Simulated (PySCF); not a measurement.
Gas-phase reaction: 6 AlH2Cl + Al = 4 AlH3 + 3 AlCl2

Method: PySCF energies plus ideal-gas RRHO corrections (1 bar). † marks an energy on the PBE0/def2-TZVP geometry and frequencies. CCSD(T) freezes the core. Open shells (unrestricted): Al (multiplicity 2), AlCl2 (multiplicity 2); the rest are closed-shell singlets. Spin-orbit splitting is ignored; it lowers the true energy and changes the entropy of Al. AlH2Cl, AlH3: computed as isolated molecules; such fragments, hydroxides, amides, oligomers or adducts are transient or little studied in the gas. CCSD(T) isn't extrapolated to the basis-set limit.

PBE0/def2-QZVP† gives ΔH°(298 K) = 187 kJ.

Task: What do CCSD(T)/def2-SVP†, r2SCAN/def2-TZVP†, PBE0/def2-SVP† give?

Result: CCSD(T)/def2-SVP†: 232 kJ; r2SCAN/def2-TZVP†: 168 kJ; PBE0/def2-SVP†: 199 kJ. For scale, ΔH°(298 K) is 187 kJ at this level, 229 kJ at ωB97M-V/def2-TZVP†, and runs from 132 to 232 kJ over the 20 levels computed.
